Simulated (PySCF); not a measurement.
Gas-phase reaction: 2 CuH + F₂ ⇌ 2 Cu + 2 HF

Energies from PySCF (xtb for GFN2), thermal terms from the rigid-rotor harmonic-oscillator model, ideal gas at 1 bar. † marks an energy on the PBE0/def2-TZVP geometry and frequencies; other levels use their own. MP2 freezes the core. Open shells (unrestricted): Cu (multiplicity 2); the rest are closed-shell singlets. GFN2 has no spin-polarisation term. Cu: all electrons, no relativistic terms. MP2 isn't extrapolated to the basis-set limit.

GFN2-xTB gives ΔH°(298 K) = 457 kJ.

### Question
What do MP2/def2-SVP†, HF/def2-TZVP†, r2SCAN/def2-TZVP† give?

### Answer
MP2/def2-SVP†: -477 kJ; HF/def2-TZVP†: -661 kJ; r2SCAN/def2-TZVP†: -419 kJ. For scale, ΔH°(298 K) is 457 kJ at this level, -433 kJ at ωB97M-V/def2-TZVP†, and runs from -661 to 457 kJ over the 20 levels computed († marks an energy on the PBE0/def2-TZVP geometry).
